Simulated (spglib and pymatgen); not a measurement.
## K$_{2}$CuF$_{4}$ in I4₁/acd

Space group I4₁/acd, origin choice 1 (No. 142); a = 5.814 Å, b = 5.814 Å, c = 25.386 Å, α = 90.00°, β = 90.00°, γ = 90.00°

```json
[
 {"atom": "K", "site": "16d", "symmetry": "2..", "x": "0.0000", "y": "0.0000", "z": "0.0710"},
 {"atom": "Cu", "site": "8b", "symmetry": "2.22", "x": "0.0000", "y": "0.0000", "z": "0.2500"},
 {"atom": "F", "site": "16f", "symmetry": "..2", "x": "0.2318", "y": "0.2318", "z": "0.2500"},
 {"atom": "F", "site": "16d", "symmetry": "2..", "x": "0.0000", "y": "0.0000", "z": "0.1733"}
]
```

Question: How many optical modes are there at Γ, of which symmetry, and which show in IR and Raman spectra?

Answer: Point group 4/mmm, 28 atoms in the primitive cell, 84 modes. Γ = 3A1g + 5A2g + 5B1g + 3B2g + 13Eg + 3A1u + 5A2u + 5B1u + 3B2u + 13Eu. Acoustic: A2u + Eu. IR active: 4A2u + 12Eu. Raman active: 3A1g + 5B1g + 3B2g + 13Eg. Silent: 5A2g + 3A1u + 5B1u + 3B2u. (Labels as in phonopy's character tables, standard setting.)

Question: State what symmetry allows for the dielectric, piezoelectric and elastic tensors.

Answer: 
- Point group: 4/mmm
- Centre of inversion: yes
- Chiral (Sohncke) group: no
- Spontaneous polarisation: forbidden
- Dielectric tensor: 2 independent; non-zero ε11, ε22, ε33
- Piezoelectric tensor: all zero
- Elastic tensor: 6 independent; non-zero C11, C12, C13, C22, C23, C33, C44, C55, C66

(Cartesian frame: a along x, b in the xy plane; Voigt indices.)

Coordinates from mp-2865 of the Materials Project (computed, not measured). Analysis: spglib and pymatgen, 0.01 Å.
